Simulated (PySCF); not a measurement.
Gas-phase reaction: Si2O2 = 2 Si + 2 O

Computed with PySCF and rigid-rotor harmonic-oscillator thermochemistry at 1 bar. † marks an energy on the PBE0/def2-TZVP geometry and frequencies; other levels use their own. CCSD(T) freezes the core. 6-31G* has spherical d functions here. Open shells (unrestricted): Si (multiplicity 3, electronic degeneracy 9), O (multiplicity 3, electronic degeneracy 9); the rest are closed-shell singlets. Spin-orbit splitting is ignored; it lowers the true energy and changes the entropy of Si, O. B3LYP is the form with VWN-RPA correlation. Si2O2: computed as isolated molecules; such fragments, hydroxides, amides, oligomers or adducts are transient or little studied in the gas. CCSD(T) isn't extrapolated to the basis-set limit; its ΔH°(298 K) is 1592.8 kJ in def2-SVP and 1744.0 kJ in def2-TZVPP. The harmonic model lacks anharmonicity and excited electronic states, which grow with temperature; levels with a mode under 35 cm⁻¹ are left out.

| level | ΔE electronic, kJ | ΔH°(298 K), kJ | ΔS°(298 K), J/K | ΔG°(1200 K), kJ |
|---|---|---|---|---|
| B3LYP/6-31G* | 1713 | 1703 | 389 | 1226 |
| CCSD(T)/def2-SVP† | 1604 | 1593 | 390 | 1114 |
| M06-2X/def2-TZVP† | 1856 | 1845 | 390 | 1366 |
| PBE/def2-SVP | 1812 | 1802 | 386 | 1330 |
| LDA/def2-TZVP† | 2141 | 2130 | 390 | 1651 |
| ωB97M-V/def2-TZVP† | 1853 | 1842 | 390 | 1363 |
ΔH° is lowest at CCSD(T)/def2-SVP† and highest at LDA/def2-TZVP†. No reference value is set beside these.
